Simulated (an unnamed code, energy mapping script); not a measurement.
# Spin model of CrTe from collinear orders

How strongly do the moments of CrTe couple under PBE? The plan is to run several orders and fit a Heisenberg model.

Main program and level: unnamed code; PBE; plane waves, collinear spin, no spin–orbit coupling.

In doubt: warnings of the run leave room for a lower electronic state (steps 2, 3, 4, 5, 6), so energies may not be the lowest and differences between runs may mislead.

## Step 1: The starting structure

It takes space group P6_3/mmc (No. 194, hexagonal). The conventional cell has a = 3.981 Å, b = 3.981 Å, c = 6.211 Å, α = 90.00°, β = 90.00°, γ = 120.00°. Nearest to Cr lie 6 Te at 2.77 Å and 2 Cr at 3.11 Å. Nearest to Te lie 6 Cr at 2.77 Å. Farther neighbours and most contacts between anions are not listed.

Structure file:

```cif
data_structure
_symmetry_space_group_name_H-M 'P6_3/mmc'
_symmetry_Int_Tables_number 194
_cell_length_a 3.9810
_cell_length_b 3.9810
_cell_length_c 6.2110
_cell_angle_alpha 90.000
_cell_angle_beta 90.000
_cell_angle_gamma 120.000
_cell_volume 85.25
loop_
_atom_site_label
_atom_site_type_symbol
_atom_site_symmetry_multiplicity
_atom_site_Wyckoff_symbol
_atom_site_fract_x
_atom_site_fract_y
_atom_site_fract_z
_atom_site_occupancy
Cr1 Cr 2 a 0.00000 0.00000 0.00000 1
Te1 Te 2 c 0.33333 0.66667 0.25000 1
```

No correction acts on the open shell here, which makes this the cheap baseline.

## Step 2: Parallel start in cell A (4 atoms)

Each cell gets its own parallel run on the same mesh, so that most of the mesh error cancels in the differences.

Contents of input.yaml:

```yaml
crystal:
  lattice:
    - [3.981, 0.0, 0.0]
    - [-1.9905, 3.447647132, 0.0]
    - [0.0, 0.0, 6.211]
  atoms:
    - { symbol: Cr, position: [0.0, 0.0, 0.0], spin: 3.0 }
    - { symbol: Cr, position: [0.0, 0.0, 0.5], spin: 3.0 }
    - { symbol: Te, position: [0.333333333, 0.666666667, 0.25] }
    - { symbol: Te, position: [0.666666667, 0.333333333, 0.75] }
magnetization:
  spin_polarized: true
kpoints:
  mp_grid: { grid: [11, 11, 6] }
hamiltonian:
  xc: pbe
scf:
  occupations: { method: fermi_dirac, width: 0.05 }
output:
  eigenvalues: true
```

The run is started by

```bash
$ dft run input.yaml --threads 4 --pin off --max-ram 8192MiB --backend cpu --events-out ev --progress --plain --runs-dir out
```

Numbers of over 12 decimals in the logs are rounded to 6 here.

Log:

```text
Engine: dft, aarch64-unknown-linux-gnu
Pseudopotentials: kind: paw
Pseudopotential: Cr, paw, valence charge 14, recommended cutoff 420 eV (normal), Cr.paw
Pseudopotential: Te, paw, valence charge 16, recommended cutoff 420 eV (normal), Te.paw
Functional definition: PBE
  parameter kappa = 0.804
  parameter beta = 0.066725
  exchange = pbe_x(kappa = kappa, mu = beta*pi^2/3)
  correlation = pbe_c(beta = beta)
Crystal: 4 atoms, lattice volume = 85.246 Å³
Basis set: ecut = 420 eV, 1701 PW (Γ)
Bands: 40, of which v1, the nominal top of the filled ones, is band 30 counted from 1 (29 counted from 0)
Symmetry: 24 space group operations
Space group: P63/mmc (ITA 194), of the structure as read, at distance tolerance 4.4e-5 Å
Magnetic group: BNS 194.263 (UNI 1493), of the structure as read, at distance tolerance 4.4e-5 Å
k-points: 64 of 726
Non-local potential: Cr, projectors of the file, l = 0: 3, l = 1: 2, l = 2: 3, l = 3: 1
Non-local potential: Te, projectors of the file, l = 0: 2, l = 1: 2, l = 2: 2, l = 3: 2
PAW form: soft (Blöchl's): semilocal exchange-correlation on the pseudo side does not see the compensation charge
PAW one-centre angular grid: Cr, 590 points (default); XC on 64 Gauss nodes
PAW one-centre angular grid: Te, 590 points (default); XC on 64 Gauss nodes
Initial density: superposition of atomic densities (chi_scale 0.1, normalization cell)
Starting moments: Σ|m| = 6 μB on 2 of 4 sites
Initial wavefunctions: pseudopotential atomic-orbital guess
Functional: x = pbe(κ = 0.804, μ = 0.219515), c = pbe(β = 0.066725)
SCF iter   1: F=—  HF=-20716.119893 eV  |F-HF|=—  |Δ(HF+E_count)|=         —  Δρ=4.57e-2 (↑2.93e-2 ↓4.57e-2)  dr2=4.69e0  dr2_m=1.58e-1  M=6.250 μB ∫|m|=6.434 μB  β_m=0.30  ethr=3.10e-3  ⟨swp⟩=6.6  Hψ=20011  notcnv=0
Mixer restart at iter 1: flushing history
preconditioner: auto → Kerker (q_TF=auto, 2.573 Å⁻¹)  [metal: Δε(μ)=0.021 eV  Ē_g=7.533 eV  σ=0.050 eV  W_gap=0.10  n_scr=22 (ndim 8)  ℏωp=19.7 eV  f_vac=0.000  D(μ)=3.33/eV (n_scr^D=22)]
spin=Collinear: Kerker preconditioning applied to the charge; magnetization (m = ρ↑ − ρ↓) channel mixes plain (no charge-response kernel on spin).
SCF iter   2: F=—  HF=-20715.559796 eV  |F-HF|=—  |Δ(HF+E_count)|=   5.60e-1  Δρ=3.85e-2 (↑1.89e-2 ↓3.85e-2)  dr2=9.95e-1  dr2_m=5.29e-1  M=6.775 μB ∫|m|=7.027 μB  β_m=0.45  ethr=3.10e-3  ⟨swp⟩=2.3  Hψ=7810  notcnv=0  defer=229
SCF iter   3: F=—  HF=-20715.382506 eV  |F-HF|=—  |Δ(HF+E_count)|=   1.77e-1  Δρ=2.09e-2 (↑2.00e-2 ↓2.09e-2)  dr2=1.17e-1  dr2_m=2.96e-1  M=7.031 μB ∫|m|=7.371 μB  β_m=0.72  ethr=1.66e-3  ⟨swp⟩=2.0  Hψ=6692  notcnv=0  defer=229
SCF iter   4: F=—  HF=-20715.367417 eV  |F-HF|=—  |Δ(HF+E_count)|=         —  Δρ=7.84e-3 (↑7.84e-3 ↓3.36e-3)  dr2=2.32e-2  dr2_m=2.19e-2  M=7.143 μB ∫|m|=7.569 μB  β_m=0.72  ethr=1.95e-4  ⟨swp⟩=2.6  Hψ=9117  notcnv=0  defer=227
Mixer restart at iter 4: flushing history
SCF iter   5: F=—  HF=-20715.369676 eV  |F-HF|=—  |Δ(HF+E_count)|=   2.26e-3  Δρ=1.05e-3 (↑9.61e-4 ↓1.05e-3)  dr2=3.22e-3  dr2_m=1.03e-4  M=7.117 μB ∫|m|=7.545 μB  β_m=0.72  ethr=3.86e-5  ⟨swp⟩=2.0  Hψ=9925  notcnv=0  defer=227
SCF iter   6: F=—  HF=-20715.369079 eV  |F-HF|=—  |Δ(HF+E_count)|=   5.96e-4  Δρ=1.77e-3 (↑1.77e-3 ↓6.10e-4)  dr2=2.85e-3  dr2_m=8.62e-4  M=7.145 μB ∫|m|=7.580 μB  β_m=0.76  ethr=5.37e-6  ⟨swp⟩=2.0  Hψ=9756  notcnv=0  defer=227
SCF iter   7: F=—  HF=-20715.368631 eV  |F-HF|=—  |Δ(HF+E_count)|=   4.48e-4  Δρ=5.11e-4 (↑5.11e-4 ↓2.10e-4)  dr2=3.23e-4  dr2_m=4.63e-5  M=7.141 μB ∫|m|=7.575 μB  β_m=0.88  ethr=4.75e-6  ⟨swp⟩=2.0  Hψ=6986  notcnv=0  defer=227
SCF iter   8: F=—  HF=-20715.368767 eV  |F-HF|=—  |Δ(HF+E_count)|=   1.36e-4  Δρ=1.72e-4 (↑1.72e-4 ↓9.12e-5)  dr2=6.78e-5  dr2_m=2.38e-6  M=7.144 μB ∫|m|=7.578 μB  β_m=0.94  ethr=5.39e-7  ⟨swp⟩=2.1  Hψ=6423  notcnv=0  defer=227
SCF iter   9: F=—  HF=-20715.368776 eV  |F-HF|=—  |Δ(HF+E_count)|=   8.97e-6  Δρ=2.96e-5 (↑2.64e-5 ↓2.96e-5)  dr2=3.65e-6  dr2_m=1.84e-8  M=7.146 μB ∫|m|=7.580 μB  β_m=0.97  ethr=1.13e-7  ⟨swp⟩=2.0  Hψ=6654  notcnv=0  defer=227
SCF iter  10: F=—  HF=-20715.368779 eV  |F-HF|=—  |Δ(HF+E_count)|=   2.83e-6  Δρ=1.27e-5 (↑1.16e-5 ↓1.27e-5)  dr2=6.39e-7  dr2_m=3.09e-9  M=7.145 μB ∫|m|=7.580 μB  β_m=0.92  ethr=6.09e-9  ⟨swp⟩=2.2  Hψ=7052  notcnv=0  defer=227
SCF iter  11: F=—  HF=-20715.368779 eV  |F-HF|=—  |Δ(HF+E_count)|=   1.09e-7  Δρ=4.48e-6 (↑4.05e-6 ↓4.48e-6)  dr2=9.33e-8  dr2_m=6.95e-10  M=7.145 μB ∫|m|=7.580 μB  β_m=0.96  ethr=1.06e-9  ⟨swp⟩=2.0  Hψ=7801  notcnv=0  defer=227
SCF iter  12: F=-20715.368779 eV  HF=-20715.368779 eV  |F-HF|=9.22e-9  |Δ(HF+E_count)|=   1.86e-8  Δρ=2.27e-6 (↑2.27e-6 ↓1.15e-6)  dr2=1.28e-8  dr2_m=4.39e-10  M=7.145 μB ∫|m|=7.580 μB  ethr=1.55e-10  ⟨swp⟩=5.1  Hψ=14764  notcnv=0
SCF 1 converged in 12 iterations: F = -20715.368779 eV  dr2 = 1.28e-8
  greatest PAW one-centre occupation: 1.000 electrons in one spin orbital (limit 2), on the Cr atom at site 1 (counted from 0), in its partial waves of l = 0
WARN: an SCF from antiferromagnetic starting moments (-3.38, 3.38, 0.00, 0.00 Bohr magnetons, atom by atom) was not made, by what the run has read of turns of its moments that order reads lower: the deck asks for what bars it, or types moments that do (magnetization.spin_polarized, in the input reference, names some of the keys), or the run goes by scf.lower_state_search: light, the default, which as a rule tries one only behind a close that has lost an order of both signs, or on which an open d or half-filled 4f shell of a PAW file has lost a moment that was set nearer to Hund's than to what is left; [rest of the remark cut]
SCF converged after 12 iterations
Magnetization: 7.1448 μB (33.5724 up, 26.4276 down)
Absolute magnetization: 7.5879 μB (∫|ρ↑−ρ↓|, with the PAW one-centre terms)
Spin contamination: 0.1577 ħ² per cell (⟨S²⟩ above its minimum at these occupations)
Per-site moments (μB) at R_I (Å): [(3.342821, 1.144182), (3.342821, 1.144182), (-0.078165, 1.144182), (-0.078165, 1.144182)]
Free energy (F): -20715.368779 eV
Harris-Foulkes:  -20715.368779 eV  (|F-HF|=9.22e-9)
Internal energy: -20715.346884 eV  (E = F + TS)
E sigma→0 (E₀):  -20715.357831 eV
Entropy (-TS):   -0.021895 eV (-5.474 meV/atom)
Fermi energy:    13.380676 eV
--- Per-component energies (eV) ---
  E_band       = -854.736548
  E_kinetic    = 1050.795774
  E_local      = -5267.404733  (includes V_loc(G=0)·N_el)
  E_nonlocal   = -448.846052
  E_hartree    = 2814.951752
  E_xc         = -526.527989
  E_vxc        = -562.813501  (∫ρ·V_xc dr)
  E_paw        = -11726.734308  (= ΣΔE_a)
  E_vpaw       = -1256.367136  (= ΣTr[D̂ρ^β])
  E_aug_tail   = 0.000357  (compensation charges beyond the density's cutoff)
  E_ewald      = -6611.581683
  E_smearing   = -0.021895  (= −TS)
  E_closure    = -0.000000  (closes the sum)
  Σ components = -20715.368779   (vs F -20715.368779, Δ=0.00e0)
--- Band table (eV; the first three rows and the last of 128) ---
  k-point 0 ↑: bands = [... 26 lower, 11.3617, 11.3617, 12.1819, 12.1819, 12.3099, 12.3099, 12.9247, 13.2008, ... 6 higher]
  k-point 1 ↑: bands = [... 26 lower, 11.1761, 11.1761, 11.9014, 11.9014, 12.4234, 12.9152, 12.9152, 12.9874, ... 6 higher]
  k-point 2 ↑: bands = [... 26 lower, 11.3043, 11.3043, 11.6990, 11.6990, 11.9003, 12.5224, 13.6776, 13.6776, ... 6 higher]
  k-point 63 ↓: bands = [... 26 lower, 14.1989, 14.1989, 14.5910, 14.5910, 15.0804, 15.0804, 15.3955, 15.3955, ... 6 higher]
```

The job ended after 7.8 s (4 threads of Arm Neoverse V1, shared host; peak memory 0.67 GiB).

Spin moment in the sphere by atom:

```tsv
atom	spin moment in the sphere (μB)
Cr1	3.34
Cr2	3.34
Te3	-0.08
Te4	-0.08
```

The run ends ferromagnetic.

## Step 3: Compensated +− start in cell A (4 atoms)

This order reverses 2 of the 2 neighbours at 3.11 Å, 0 of the 6 neighbours at 3.98 Å and 12 of the 12 neighbours at 5.05 Å, counted for an average magnetic atom.

Edit input.yaml of step 2 so:

```diff
@@ -7,3 +7,3 @@
     - { symbol: Cr, position: [0.0, 0.0, 0.0], spin: 3.0 }
-    - { symbol: Cr, position: [0.0, 0.0, 0.5], spin: 3.0 }
+    - { symbol: Cr, position: [0.0, 0.0, 0.5], spin: -3.0 }
     - { symbol: Te, position: [0.333333333, 0.666666667, 0.25] }
```

Log:

```text
[...]
Crystal: 4 atoms, lattice volume = 85.246 Å³
Basis set: ecut = 420 eV, 1701 PW (Γ)
Bands: 40, of which v1, the nominal top of the filled ones, is band 30 counted from 1 (29 counted from 0)
Symmetry: 12 space group operations
[...]
k-points: 84 of 726
[...]
Starting moments: Σ|m| = 6 μB on 2 of 4 sites
Starting magnetic order: altermagnet, g-wave, bulk spin-momentum locking; spin-degenerate planes through Γ normal to [0 0 1], [1 -1 0], [1 2 0], [2 1 0] of the run's lattice
[...]
SCF iter   1: F=—  HF=-20716.127138 eV  |F-HF|=—  |Δ(HF+E_count)|=         —  Δρ=3.85e-2 (↑3.85e-2 ↓3.85e-2)  dr2=4.96e0  dr2_m=1.17e-1  M=0.000 μB ∫|m|=6.138 μB  β_m=0.30  ethr=3.10e-3  ⟨swp⟩=6.2  Hψ=26434  notcnv=0  defer=11
[...]
SCF iter  12: F=-20715.263661 eV  HF=-20715.263661 eV  |F-HF|=5.03e-8  |Δ(HF+E_count)|=   2.43e-9  Δρ=4.60e-6 (↑4.60e-6 ↓2.59e-6)  dr2=5.21e-8  dr2_m=3.42e-9  M=-0.000 μB ∫|m|=7.053 μB  ethr=3.35e-11  ⟨swp⟩=7.5  Hψ=25169  notcnv=0
SCF 1 converged in 12 iterations: F = -20715.263661 eV  dr2 = 5.21e-8
[...]
WARN: an SCF from ferromagnetic starting moments (-3.20, -3.20, 0.00, 0.00 Bohr magnetons, atom by atom) was not made, by what the run has read of turns of its moments that order reads lower: the deck asks for what bars it, or types moments that do (magnetization.spin_polarized, in the input reference, names some of the keys), or the run goes by scf.lower_state_search: light, the default, which as a rule tries one only behind a close that has lost an order of both signs, or on which an open d or half-filled 4f shell of a PAW file has lost a moment that was set nearer to Hund's than to what is left; [rest of the remark cut]
SCF converged after 12 iterations
Magnetization: -0.0001 μB (30.0000 up, 30.0000 down)
Absolute magnetization: 7.0594 μB (∫|ρ↑−ρ↓|, with the PAW one-centre terms)
[...]
Per-site moments (μB) at R_I (Å): [(3.163636, 1.144182), (-3.163685, 1.144182), (-3.49685441161193e-6, 1.144182), (-3.4968544116465845e-6, 1.144182)]
Free energy (F): -20715.263661 eV
[...]
Internal energy: -20715.222919 eV  (E = F + TS)
E sigma→0 (E₀):  -20715.243290 eV
Entropy (-TS):   -0.040742 eV (-10.185 meV/atom)
Fermi energy:    13.171686 eV
[...]
--- Band table (eV; the first three rows and the last of 168) ---
  k-point 0 ↑: bands = [... 26 lower, 12.3262, 12.3262, 12.6418, 12.6418, 12.8909, 14.4317, 14.4317, 15.1123, ... 6 higher]
  k-point 1 ↑: bands = [... 26 lower, 11.7500, 11.7500, 12.4363, 13.2689, 13.2689, 14.3976, 14.3976, 14.7938, ... 6 higher]
  k-point 2 ↑: bands = [... 26 lower, 11.4648, 11.4648, 12.0047, 13.9361, 13.9361, 14.3501, 14.3501, 14.3613, ... 6 higher]
  k-point 83 ↓: bands = [... 26 lower, 11.6539, 11.8551, 11.8737, 13.1568, 13.4452, 14.3185, 14.8483, 14.9056, ... 6 higher]
```

It took 11 s on 4 threads; peak memory 0.75 GiB.

Spin moment in the sphere by atom:

```tsv
atom	spin moment in the sphere (μB)
Cr1	3.16
Cr2	-3.16
Te3	0.00
Te4	0.00
```

The run ends antiferromagnetic, 57.27 meV a magnetic atom above the parallel order of its cell (energies taken at zero occupation width, not the printed F).

## Step 4: Order 3: parallel, cell B of 8 atoms

A new cell needs its own zero of energy.

Contents of input.yaml:

```yaml
crystal:
  lattice:
    - [-3.981, 0.0, 0.0]
    - [0.0, 6.895294264, 0.0]
    - [1.9905, -3.447647132, -6.211]
  atoms:
    - { symbol: Cr, position: [0.0, 0.0, 0.0], spin: 3.0 }
    - { symbol: Cr, position: [0.5, 0.5, 0.0], spin: 3.0 }
    - { symbol: Cr, position: [0.75, 0.75, 0.5], spin: 3.0 }
    - { symbol: Cr, position: [0.25, 0.25, 0.5], spin: 3.0 }
    - { symbol: Te, position: [0.875, 0.208333334, 0.75] }
    - { symbol: Te, position: [0.375, 0.708333333, 0.75] }
    - { symbol: Te, position: [0.125, 0.791666666, 0.25] }
    - { symbol: Te, position: [0.625, 0.291666667, 0.25] }
magnetization:
  spin_polarized: true
kpoints:
  mp_grid: { grid: [12, 6, 12] }
hamiltonian:
  xc: pbe
scf:
  occupations: { method: fermi_dirac, width: 0.05 }
output:
  eigenvalues: true
```

Log:

```text
[...]
Crystal: 8 atoms, lattice volume = 170.493 Å³
Basis set: ecut = 420 eV, 3373 PW (Γ)
Bands: 80, of which v1, the nominal top of the filled ones, is band 60 counted from 1 (59 counted from 0)
Symmetry: 16 space group operations
[...]
k-points: 154 of 864
[...]
Starting moments: Σ|m| = 12 μB on 4 of 8 sites
[...]
k-point 0 ↑: bands = [... 56 lower, 11.8705, 11.8705, 12.0134, 12.0134, 12.1796, 12.1797, 12.3096, 12.3099, ... 16 higher]
  k-point 1 ↑: bands = [... 56 lower, 11.8422, 11.8984, 11.9612, 12.0260, 12.0261, 12.0703, 12.5580, 12.5582, ... 16 higher]
  k-point 2 ↑: bands = [... 56 lower, 11.8158, 11.8996, 11.8997, 11.9154, 11.9230, 12.1284, 12.4236, 12.6959, ... 16 higher]
  k-point 153 ↓: bands = [... 56 lower, 14.7648, 14.7648, 14.8689, 14.8689, 14.9714, 14.9714, 15.2293, 15.2293, ... 16 higher]
[key lines of the parts left out:]
SCF converged after 13 iterations
Magnetization: 14.3205 μB (67.1603 up, 52.8397 down)
Free energy (F): -41430.736093 eV
Fermi energy:    13.372766 eV
```

Elapsed: 1.9 min, on 4 threads; peak memory 2.7 GiB; 7.2 min of CPU time.

The run ends ferromagnetic. For each magnetic atom its energy differs from the parallel run of the first cell by 0.49 meV, an error that one common reference would have brought in.

## Step 5: Order 4: compensated +−+−, cell B of 8 atoms

This order reverses 1 of the 2 neighbours at 3.11 Å, 4 of the 6 neighbours at 3.98 Å and 6 of the 12 neighbours at 5.05 Å, counted for an average magnetic atom.

input.yaml, the sections that differ from step 4:

```yaml
crystal:
  lattice:
    - [-3.981, 0.0, 0.0]
    - [0.0, 6.895294264, 0.0]
    - [1.9905, -3.447647132, -6.211]
  atoms:
    - { symbol: Cr, position: [0.0, 0.0, 0.0], spin: 3.0 }
    - { symbol: Cr, position: [0.5, 0.5, 0.0], spin: -3.0 }
    - { symbol: Cr, position: [0.75, 0.75, 0.5], spin: 3.0 }
    - { symbol: Cr, position: [0.25, 0.25, 0.5], spin: -3.0 }
    - { symbol: Te, position: [0.875, 0.208333334, 0.75] }
    - { symbol: Te, position: [0.375, 0.708333333, 0.75] }
    - { symbol: Te, position: [0.125, 0.791666666, 0.25] }
    - { symbol: Te, position: [0.625, 0.291666667, 0.25] }
# magnetization, kpoints, hamiltonian, scf, output: as in step 4
```

Log:

```text
[...]
Crystal: 8 atoms, lattice volume = 170.493 Å³
Basis set: ecut = 420 eV, 3373 PW (Γ)
Bands: 80, of which v1, the nominal top of the filled ones, is band 60 counted from 1 (59 counted from 0)
Symmetry: 4 space group operations
[...]
k-points: 154 of 864 (time reversal used)
[...]
Starting moments: Σ|m| = 12 μB on 4 of 8 sites
[...]
k-point 0 ↑: bands = [... 56 lower, 12.3505, 12.7229, 12.8323, 12.9348, 13.5020, 13.5651, 13.9611, 14.4685, ... 16 higher]
  k-point 1 ↑: bands = [... 56 lower, 12.3604, 12.7800, 12.8454, 12.9511, 13.5300, 13.5793, 13.9453, 14.4745, ... 16 higher]
  k-point 2 ↑: bands = [... 56 lower, 12.2914, 12.4765, 12.9999, 13.1630, 13.5897, 13.6510, 13.8989, 14.4827, ... 16 higher]
  k-point 153 ↓: bands = [... 56 lower, 12.0009, 12.1299, 12.8113, 13.1254, 13.4196, 13.8470, 14.1300, 14.2078, ... 16 higher]
[key lines of the parts left out:]
SCF converged after 12 iterations
Magnetization: -0.0000 μB (60.0000 up, 60.0000 down)
Free energy (F): -41430.609174 eV
Fermi energy:    13.325209 eV
```

It took 2.8 min on 4 threads; peak memory 2.8 GiB.

The run ends antiferromagnetic, 31.05 meV a magnetic atom above the parallel order of its cell (energies taken at zero occupation width, not the printed F).

## Step 6: Order 5: uncompensated +++−, cell B of 8 atoms

This order reverses 1 of the 2 neighbours at 3.11 Å, 2 of the 6 neighbours at 3.98 Å and 6 of the 12 neighbours at 5.05 Å, counted for an average magnetic atom.

Edit input.yaml of step 5 so:

```diff
@@ -7,3 +7,3 @@
     - { symbol: Cr, position: [0.0, 0.0, 0.0], spin: 3.0 }
-    - { symbol: Cr, position: [0.5, 0.5, 0.0], spin: -3.0 }
+    - { symbol: Cr, position: [0.5, 0.5, 0.0], spin: 3.0 }
     - { symbol: Cr, position: [0.75, 0.75, 0.5], spin: 3.0 }
```

Log:

```text
[...]
Crystal: 8 atoms, lattice volume = 170.493 Å³
Basis set: ecut = 420 eV, 3373 PW (Γ)
Bands: 80, of which v1, the nominal top of the filled ones, is band 60 counted from 1 (59 counted from 0)
Symmetry: 4 space group operations
[...]
k-points: 242 of 864
[...]
Starting moments: Σ|m| = 12 μB on 4 of 8 sites
[...]
k-point 0 ↑: bands = [... 56 lower, 11.9714, 12.0810, 12.3275, 12.3301, 12.4400, 12.6327, 12.9287, 13.3816, ... 16 higher]
  k-point 1 ↑: bands = [... 56 lower, 11.8999, 11.9737, 12.1450, 12.4250, 12.6619, 12.7453, 12.7837, 13.3315, ... 16 higher]
  k-point 2 ↑: bands = [... 56 lower, 11.8624, 11.9628, 11.9944, 12.4050, 12.4755, 12.8204, 13.0306, 13.3710, ... 16 higher]
  k-point 241 ↓: bands = [... 56 lower, 13.2862, 13.4447, 13.5559, 14.5128, 14.5841, 14.8583, 14.9827, 15.0119, ... 16 higher]
[key lines of the parts left out:]
SCF converged after 14 iterations
Magnetization: 7.2194 μB (63.6097 up, 56.3903 down)
Free energy (F): -41430.595605 eV
Fermi energy:    13.300165 eV
```

Run time: 3.2 min. Hardware: 4 threads; peak memory 3.9 GiB.

The run ends ferrimagnetic, 36.69 meV a magnetic atom above the parallel order of its cell (energies taken at zero occupation width, not the printed F).

(Continued in part 2 of 2.)

[Logs and program files are shortened in this print: banners, set-up blocks, solver, clock and traceback lines can be left out without a mark of their own.]

[Logs are printed without paths, hosts, clocks, repeated set-up lines and the standing remarks that a program may print on its own settings, such as how far it seeks lower states.]

[Hosts, paths, dates, database ids (printed as entryN), source tags and the programs' standing remarks are cut or masked in the printed files.]

[Where a cell is said to come from a database of computed structures, the database is the Materials Project.]
